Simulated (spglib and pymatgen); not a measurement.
**KNaMo(OF$_{2}$)$_{2}$ in P4/nmm**

```cif
data_F8K2Mo2Na2O4
_chemical_formula_sum 'K2 Na2 Mo2 O4 F8'
_space_group_name_H-M_alt 'P4/nmm :1'
_space_group_IT_number 129
_space_group_name_Hall 'P 4ab 2ab -1ab'
_cell_length_a 6.07679
_cell_length_b 6.07679
_cell_length_c 8.46392
_cell_angle_alpha 90.000
_cell_angle_beta 90.000
_cell_angle_gamma 90.000
loop_
_space_group_symop_operation_xyz
  'x, y, z'
  '-y+1/2, x+1/2, z'
  '-x, -y, z'
  'y+1/2, -x+1/2, z'
  'x+1/2, -y+1/2, -z'
  '-y, -x, -z'
  '-x+1/2, y+1/2, -z'
  'y, x, -z'
  '-x+1/2, -y+1/2, -z'
  'y, -x, -z'
  'x+1/2, y+1/2, -z'
  '-y, x, -z'
  '-x, y, z'
  'y+1/2, x+1/2, z'
  'x, -y, z'
  '-y+1/2, -x+1/2, z'
loop_
_atom_site_label
_atom_site_type_symbol
_atom_site_symmetry_multiplicity
_atom_site_Wyckoff_symbol
_atom_site_fract_x
_atom_site_fract_y
_atom_site_fract_z
_atom_site_occupancy
K1 K 2 b 0.50000 0.50000 0.50000 1
Na1 Na 2 c 0.50000 0.00000 0.22707 1
Mo1 Mo 2 c 0.00000 0.50000 0.25394 1
O1 O 2 c 0.00000 0.50000 0.04449 1
O2 O 2 c 0.00000 0.50000 0.47286 1
F1 F 8 j 0.22990 0.27010 0.26213 1
```

Problem. Do the factor-group analysis of the Γ-point phonons.

Solution. Point group 4/mmm, 18 atoms in the primitive cell, 54 modes. Γ = 6A1g + A2g + 2B1g + 2B2g + 8Eg + A1u + 7A2u + 2B1u + B2u + 8Eu. Acoustic: A2u + Eu. IR active: 6A2u + 7Eu. Raman active: 6A1g + 2B1g + 2B2g + 8Eg. Silent: A2g + A1u + 2B1u + B2u. (Labels as in phonopy's character tables, standard setting.)

The structure is the DFT-relaxed one (GGA, GGA+U or r2SCAN) of Materials Project entry mp-975958. Worked out with spglib and pymatgen to 0.01 Å.
